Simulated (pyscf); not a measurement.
`[GeH3][CH2][GeH3]` + `[ClH]` -> `[Cl][GeH3]` + `[CH3][GeH3]` (four-centre exchange; singlet surface; C–Ge, Cl–H broken, Cl–Ge, C–H formed). Single points on ωB97X-D3(BJ)/def2-SVP structures (PySCF, gas phase). Energies in eV from the separated reactants.

| level | barrier | reaction energy |
|---|---|---|
| ωB97X-D3(BJ)/def2-TZVP | [?] | -0.90 |
| PBE/def2-TZVP | 1.58 | -0.93 |
| r²SCAN/def2-TZVP | [?] | [?] |
| PBE0-D3(BJ)/def2-TZVP | 1.62 | -0.90 |
| M06-2X/def2-TZVP | 1.64 | -0.99 |
| HF/def2-TZVP | 2.46 | -1.11 |

**Question.** Fill in the missing entries.

**Answer.** 
- ωB97X-D3(BJ)/def2-TZVP, barrier: 1.72
- r²SCAN/def2-TZVP, barrier: 1.63
- r²SCAN/def2-TZVP, reaction energy: -0.94

The functionals in the table span 0.14 eV in this barrier, from PBE to ωB97X-D3(BJ)/def2-TZVP. This is the saddle that the search found; another between the same sides may lie lower. Elements up to Kr have no core potential and no relativistic terms here.
